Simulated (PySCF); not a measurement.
SbH2F, SMILES [F][SbH2]. Geometry optimised at PBE0-D3(BJ)/def2-TZVP. The def2 effective core potentials stand for the cores of Sb; spin–orbit coupling is left out.

Computed equilibrium geometry at PBE0-D3(BJ)/def2-TZVP (PySCF confirms it by a frequency run) as bond lengths and angles, and its point group:
point group Cs.
Atoms: Sb1 H2 H3 F4. Bonds (Å): Sb1–H2 1.716, Sb1–H3 1.716, Sb1–F4 1.920. Angles (°): H2–Sb1–H3 90.3, H2–Sb1–F4 94.2, H3–Sb1–F4 94.2.
